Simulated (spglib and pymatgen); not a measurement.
# ZrSnRh in P-62c

Space group P-62c (No. 190); a = b = 7.361 Å, c = 7.296 Å, α = β = 90.00°, γ = 120.00°

| atom | site | symmetry | x | y | z |
|---|---|---|---|---|---|
| Zr | 6h | m.. | 0.6111 | 0.0169 | 0.2500 |
| Sn | 6g | .2. | 0.0000 | 0.2697 | 0.0000 |
| Rh | 4f | 3.. | 0.3333 | 0.6667 | 0.0356 |
| Rh | 2b | -6.. | 0.0000 | 0.0000 | 0.2500 |

The cell is strained by -3 % along [110]; perpendicular directions and fractional coordinates are kept.

**Question.** Which space group has the crystal after this change?

**Answer.** Orthorhombic, point group mm2 (order 4, from 12), Pearson symbol oS36. (No energy is implied.) Sites in one of the equivalent settings:

Space group Ama2 (No. 40); a = 7.296 Å, b = 12.750 Å, c = 7.141 Å, α = β = γ = 90.00°

| atom | site | symmetry | x | y | z |
|---|---|---|---|---|---|
| Zr | 4b | m.. | 0.2500 | 0.1944 | 0.7887 |
| Zr | 4b | m.. | 0.2500 | 0.0084 | 0.3973 |
| Zr | 4b | m.. | 0.2500 | 0.2971 | 0.3140 |
| Sn | 8c | 1 | 0.0000 | 0.1348 | 0.1348 |
| Sn | 4a | ..2 | 0.0000 | 0.0000 | 0.7303 |
| Rh | 8c | 1 | 0.0356 | 0.3333 | 0.0000 |
| Rh | 4b | m.. | 0.2500 | 0.0000 | 0.0000 |

The structure is the DFT-relaxed one (GGA, GGA+U or r2SCAN) of Materials Project entry mp-4667. (spglib and pymatgen; tolerance 0.01 Å.)
